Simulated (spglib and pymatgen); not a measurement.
YSnPt: orthorhombic, a = 7.1984 Å, b = 4.5576 Å, c = 7.9896 Å, α = 90.00°, β = 90.00°, γ = 90.00°.

Task: Compute d for (0 3 -1) and (230) and their interplanar angle.

Result: d(0 3 -1) = 1.492 Å, d(230) = 1.400 Å, angle between normals 25.2°; both lie in the zone [3 -2 -6].

Task: Give the spacings of the planes (1 1 -2) and (2 3 -2) and the angle between them.

Result: d(1 1 -2) = 2.772 Å, d(2 3 -2) = 1.321 Å, angle between normals 25.9°; both lie in the zone [4 -2 1].

Task: Give the spacings of the planes (3 -1 1) and (213) and the angle between them.

Result: d(3 -1 1) = 2.052 Å, d(213) = 1.938 Å, angle between normals 62.9°; both lie in the zone [-4 -7 5].

Coordinates from mp-22275 of the Materials Project (computed, not measured). Worked out with spglib and pymatgen to 0.01 Å.
